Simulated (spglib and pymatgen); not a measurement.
Space group P4/mmm (No. 123); a = 3.3063 Å, b = 3.3063 Å, c = 4.6679 Å, α = 90.00°, β = 90.00°, γ = 90.00°

```
atom  site  symmetry       x       y       z
----  ----  --------  ------  ------  ------
Zr      1d     4/mmm  0.5000  0.5000  0.5000
Hf      1a     4/mmm  0.0000  0.0000  0.0000
C       1b     4/mmm  0.0000  0.0000  0.5000
C       1c     4/mmm  0.5000  0.5000  0.0000
```

**Question.** Which reflections appear in the electron diffraction pattern down [100]?

**Answer.** one of each Friedel pair, out to 0.86 1/Å (kinematic intensities, thin crystal, no double diffraction; above 0.5 % of the strongest):

```
hkl     g (1/Å)  d (Å)  I (%)
------  -------  -----  -----
001       0.214  4.668    1.1
010       0.302  3.306    1.2
011       0.371  2.698     47
0 1 -1    0.371  2.698     47
002       0.428  2.334    100
012       0.524  1.907    1.0
0 1 -2    0.524  1.907    1.0
020       0.605  1.653     51
021       0.642  1.558    0.9
0 2 -1    0.642  1.558    0.9
003       0.643  1.556    0.9
013       0.710  1.408     15
0 1 -3    0.710  1.408     15
022       0.741  1.349     33
0 2 -2    0.741  1.349     33
004       0.857  1.167     23
```

Structure: Materials Project mp-1224170, relaxed with DFT. (spglib and pymatgen; tolerance 0.01 Å.)
